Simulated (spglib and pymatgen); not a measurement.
The cell below is in an arbitrary setting: basis, origin, orientation and order of atoms are not standard.

```cif
data_Cd6Mg2
_chemical_formula_sum 'Cd6 Mg2'
_space_group_name_H-M_alt 'P 1'
_space_group_IT_number 1
_cell_length_a 7.97850
_cell_length_b 7.97850
_cell_length_c 6.33171
_cell_angle_alpha 113.378
_cell_angle_beta 37.477
_cell_angle_gamma 133.244
loop_
_space_group_symop_operation_xyz
  'x, y, z'
loop_
_atom_site_label
_atom_site_type_symbol
_atom_site_fract_x
_atom_site_fract_y
_atom_site_fract_z
_atom_site_occupancy
Cd1 Cd 0.92802 0.53993 0.50692 1
Cd2 Cd 0.92802 0.53993 0.00795 1
Cd3 Cd 0.76204 0.87395 0.83991 1
Cd4 Cd 0.26101 0.37292 0.34094 1
Cd5 Cd 0.42905 0.04096 0.50692 1
Cd6 Cd 0.76204 0.87395 0.34094 1
Mg1 Mg 0.42836 0.04027 0.00726 1
Mg2 Mg 0.26170 0.37361 0.84060 1
```

Determine the space group and list the independent atoms.

Hexagonal, point group 6/mmm, Pearson symbol hP8; the primitive cell holds 8 atoms. Sites, in one of the equivalent choices of origin:

Space group P6₃/mmc (No. 194); a = 6.332 Å, b = 6.332 Å, c = 4.854 Å, α = 90.00°, β = 90.00°, γ = 120.00°

```csv
atom,site,symmetry,x,y,z
Mg,2c,-6m2,0.3333,0.6667,0.2500
Cd,6h,mm2,0.3340,0.1670,0.2500
```

The structure is the DFT-relaxed one (GGA, GGA+U or r2SCAN) of Materials Project entry mp-30491. By spglib and pymatgen, symprec 0.01 Å.
